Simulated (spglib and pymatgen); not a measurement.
Space group I4/mcm (No. 140); a = 12.682 Å, b = 12.682 Å, c = 6.362 Å, α = 90.00°, β = 90.00°, γ = 90.00°

```csv
atom,site,symmetry,x,y,z
Pr,16k,m..,0.2171,0.0860,0.0000
Pr,4b,-42m,0.0000,0.5000,0.2500
Tl,8h,m.2m,0.1600,0.3400,0.0000
Tl,4a,422,0.0000,0.0000,0.2500
```

Q: Compute the powder pattern for Fe Kα radiation (λ = 1.93735 Å).

A: Simulated powder pattern, Fe Kα, λ = 1.93735 Å (kinematic, ideal powder, no thermal factors, no anomalous dispersion; the 30 strongest lines at most, above 1 %, up to 2θ = 90°):

| 2θ (°) | d (Å) | I/Imax (%) | hkl |
|---|---|---|---|
| 24.95 | 4.484 | 7.1 | (220) |
| 26.45 | 4.234 | 12 | (211) |
| 27.96 | 4.010 | 6.2 | (310) |
| 35.46 | 3.181 | 20 | (002) |
| 36.68 | 3.078 | 49 | (321) |
| 37.82 | 2.989 | 8.8 | (330) |
| 39.84 | 2.843 | 62 | (202) |
| 39.95 | 2.836 | 70 | (420) |
| 40.95 | 2.769 | 100 | (411) |
| 43.85 | 2.594 | 30 | (222) |
| 51.11 | 2.246 | 25 | (402) |
| 52.03 | 2.209 | 27 | (521) |
| 52.81 | 2.178 | 14 | (332) |
| 52.90 | 2.175 | 7.2 | (530) |
| 57.77 | 2.005 | 8.0 | (620) |
| 63.82 | 1.833 | 6.0 | (442) |
| 64.47 | 1.816 | 10 | (323) |
| 65.38 | 1.793 | 8.5 | (710)+(550) |
| 67.40 | 1.746 | 25 | (413) |
| 71.14 | 1.665 | 7.7 | (730) |
| 75.04 | 1.591 | 11 | (004) |
| 75.86 | 1.576 | 9.4 | (523) |
| 76.64 | 1.562 | 20 | (712)+(552) |
| 78.01 | 1.539 | 26 | (642) |
| 78.75 | 1.527 | 9.6 | (811)+(741) |
| 80.80 | 1.495 | 9.0 | (660) |
| 82.08 | 1.475 | 5.9 | (732) |
| 84.16 | 1.445 | 7.5 | (831) |
| 86.12 | 1.419 | 5.8 | (802) |
| 88.58 | 1.387 | 17 | (424) |

The structure is the DFT-relaxed one (GGA, GGA+U or r2SCAN) of Materials Project entry mp-570469. Worked out with spglib and pymatgen to 0.01 Å.
